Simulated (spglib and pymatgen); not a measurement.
**Ba(Sn2Ru)3 in Cmcm**

Space group Cmcm (No. 63); a = 8.235 Å, b = 26.521 Å, c = 4.479 Å, α = β = γ = 90.00°

```
atom  site  symmetry       x       y       z
----  ----  --------  ------  ------  ------
Ba      4c       m2m  0.0000  0.4117  0.2500
Sn      4c       m2m  0.0000  0.1350  0.7500
Sn      8g       ..m  0.1934  0.0459  0.2500
Sn      4c       m2m  0.0000  0.2498  0.2500
Sn      8g       ..m  0.3096  0.1767  0.2500
Ru      8g       ..m  0.3115  0.2848  0.2500
Ru      4c       m2m  0.0000  0.0380  0.7500
```

Task: Expand the sites to the full conventional cell.

Result: 40 atoms, in fractional coordinates:

```csv
atom,x,y,z
Ba,0.0000,0.4117,0.2500
Ba,0.0000,0.5883,0.7500
Ba,0.5000,0.0883,0.7500
Ba,0.5000,0.9117,0.2500
Sn,0.0000,0.1350,0.7500
Sn,0.0000,0.8650,0.2500
Sn,0.5000,0.3650,0.2500
Sn,0.5000,0.6350,0.7500
Sn,0.1934,0.0459,0.2500
Sn,0.1934,0.9541,0.7500
Sn,0.3066,0.4541,0.7500
Sn,0.3066,0.5459,0.2500
Sn,0.6934,0.4541,0.7500
Sn,0.6934,0.5459,0.2500
Sn,0.8066,0.0459,0.2500
Sn,0.8066,0.9541,0.7500
Sn,0.0000,0.2498,0.2500
Sn,0.0000,0.7502,0.7500
Sn,0.5000,0.2502,0.7500
Sn,0.5000,0.7498,0.2500
Sn,0.1904,0.3233,0.7500
Sn,0.1904,0.6767,0.2500
Sn,0.3096,0.1767,0.2500
Sn,0.3096,0.8233,0.7500
Sn,0.6904,0.1767,0.2500
Sn,0.6904,0.8233,0.7500
Sn,0.8096,0.3233,0.7500
Sn,0.8096,0.6767,0.2500
Ru,0.1885,0.2152,0.7500
Ru,0.1885,0.7848,0.2500
Ru,0.3115,0.2848,0.2500
Ru,0.3115,0.7152,0.7500
Ru,0.6885,0.2848,0.2500
Ru,0.6885,0.7152,0.7500
Ru,0.8115,0.2152,0.7500
Ru,0.8115,0.7848,0.2500
Ru,0.0000,0.0380,0.7500
Ru,0.0000,0.9620,0.2500
Ru,0.5000,0.4620,0.2500
Ru,0.5000,0.5380,0.7500
```

The structure is the DFT-relaxed one (GGA, GGA+U or r2SCAN) of Materials Project entry mp-1190471. Worked out with spglib and pymatgen to 0.01 Å.
